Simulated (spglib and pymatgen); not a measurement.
## PrCd2: one structure

PrCd₂: hexagonal, a = 5.0623 Å, b = 5.0623 Å, c = 3.5222 Å, α = 90.00°, β = 90.00°, γ = 120.00°.

**Question.** Compute d for (102) and (0 1 -1) and their interplanar angle.

**Answer.** d(102) = 1.634 Å, d(0 1 -1) = 2.746 Å, angle between normals 127.3°; both lie in the zone [-2 1 1].

**Question.** Compute d for (223) and (3 -2 0) and their interplanar angle.

**Answer.** d(223) = 0.861 Å, d(3 -2 0) = 1.657 Å, angle between normals 77.1°; both lie in the zone [6 9 -10].

**Question.** Give the spacings of the planes (133) and (-1 2 1) and the angle between them.

**Answer.** d(133) = 0.845 Å, d(-1 2 1) = 2.055 Å, angle between normals 34.3°; both lie in the zone [-3 -4 5].

The structure is the DFT-relaxed one (GGA, GGA+U or r2SCAN) of Materials Project entry mp-2324. Analysis: spglib and pymatgen, 0.01 Å.
